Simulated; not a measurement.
Unnamed-code run on PbF2 (Fm-3m, 3 atoms in the cell): self-consistent single point.

Level of theory: PBE0, default PAW files made with PBE (plane waves; the unnamed code).

```
CELL_PARAMETERS angstrom
      0.00000     2.93074     2.93074
      2.93074     0.00000     2.93074
      2.93074     2.93074     0.00000
ATOMIC_POSITIONS crystal
  Pb 0.00000 0.00000 0.00000
  F  0.75000 0.75000 0.75000
  F  0.25000 0.25000 0.25000
```

Reference input (self-consistent single point, DFT, PBE0, plane waves, default PAW files made with PBE): basis.ecutwfc = 420 eV; kpoints.mp_grid.grid = 5 5 5; hamiltonian.xc = pbe0; hamiltonian.pseudopotentials = {kind: paw} (the program's default PAW files); scf.occupations.method = gaussian; scf.occupations.width = 0.01 eV. This run's input differs from it in these lines:

Input for the unnamed code:
```diff
@@ -12,3 +12,3 @@
 kpoints:
-  mp_grid: { grid: [5, 5, 5] }
+  mp_grid: { grid: [6, 6, 6] }
 hamiltonian:
```

Output, abridged:

```
   [... inner SCF lines left out ...]
SCF 1 stopped early in 2 iterations: F = -13524.653822 eV  dr2 = 2.37e-5
Functional: x = 0.75 pbe(κ = 0.804, μ = 0.2195149727645171) + 0.25 exact, c = pbe(β = 0.06672455060314922)
Exchange kernel: α = 0.2500, full range, Wigner–Seitz truncation, v(0) = 17015.9028 eV·Å³, q-mesh 6×6×6, nearest image of the exchange supercell L = 24.87 Å, …
SCF 2 stopped early in 6 iterations: F = -13524.899114 eV  dr2 = 9.04e-7
hybrid outer 1: dexx = +1.358e-2 eV, tail = 2.29e-5 eV
Exchange kernel: α = 0.2500, full range, Wigner–Seitz truncation, v(0) = 17015.9028 eV·Å³, q-mesh 6×6×6, nearest image of the exchange supercell L = 24.87 Å, …
SCF 3 converged in 4 iterations: F = -13524.899209 eV  dr2 = 8.49e-10
hybrid outer 2: dexx = +2.931e-7 eV, tail = 1.10e-8 eV, Δε = 2.53e-3 eV (about 6.66e-5 eV left of the loop's levels)
hybrid SCF converged: 2 outer / 10 inner (+2 warm-up), last move |dexx| = 2.93e-7 eV, tail = 1.10e-8 eV
Stability not checked (fock_operator)
Free energy (F): -13524.899209 eV
Frozen-core exchange: fock
Internal energy: -13524.899209 eV  (E = F + TS)
E sigma→0 (E₀):  -13524.899209 eV
Fermi energy:    7.466197 eV
--- Forces (eV/Å), atoms counted from 1 ---
  atom   1  Pb    -0.00000000    -0.00000000     0.00000000
   [... zero for the other atoms too ...]
--- Stress (GPa, compression-positive) ---
        3.560112       0.000000       0.000000
        0.000000       3.560112      -0.000000
        0.000000      -0.000000       3.560112
  P = ⅓ Tr σ = 3.5601 GPa (35.601 kbar)
  The stress holds the Pulay correction. Without it, at fixed plane waves, as pw.x and ABINIT print it: P = 3.3306 GPa
```

The run converged, with 12 iterations in all over 3 SCF loops. Against the reference run the free energy is nearly the same (within 1 meV/atom), the pressure stays at 3.56 GPa and the gap on the mesh goes from 6.534 to 6.454 eV.

The starting cell comes from a database of computed structures (which also holds hypothetical and non-ambient phases and stackings), without a prior relaxation at this level. Its lattice was rescaled by a random factor within 2.5 % of one. Spin-orbit coupling is off. With a pressure of about 4 GPa the cell is away from its equilibrium volume at this level. The unnamed code's pressure includes its estimate of the finite-basis (Pulay) stress.

Cost on one core of a shared machine: roughly 60 s.
